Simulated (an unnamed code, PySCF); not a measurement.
Reaction (SMILES): C=C(F)CC=O + 7 [H][H] (H2) -> 4 C (CH4) + F (HF) + O (H2O)
Geometries: B3LYP-D3(BJ)/def2-TZVP minima from the unnamed code, one conformer each, not searched for the lowest. Frequencies are from the unnamed code or PySCF.

Wanted: energy of full hydrogenation (0 K, with B3LYP-D3(BJ) harmonic zero-point energies), in kcal/mol. Correlated levels leave the core frozen unless marked. Spin-orbit coupling is left out. No relativistic terms. Basis-set limits of correlation are two-point, X^-3; Hartree-Fock from the larger set. [CCSD(T)-MP2]/basis is that difference in the basis named.

```
level                                                     program  energy of full hydrogenation (kcal/mol)  minus last row
-------------------------------------------------  --------------  ---------------------------------------  --------------
HSE06-D3(BJ)/def2-TZVPD                           unnamed + dftd3                                   -127.0            -3.8
CAM-B3LYP-D3(BJ)/def2-TZVPD                       unnamed + dftd3                                   -122.9             0.3
LC-wPBE-D4/def2-TZVPD                             unnamed + dftd4                                   -128.4            -5.2
wB97X/def2-TZVPD                                          unnamed                                   -128.0            -4.8
CCSD(T)/STO-3G                                            unnamed                                    -67.9            55.3
CCSD(T)/6-31G*                                            unnamed                                    -87.8            35.4
RI-MP2/CBS(cc-pVTZ,cc-pVQZ)+[CCSD(T)-MP2]/cc-pVTZ         unnamed                                   -123.2             0.0
```
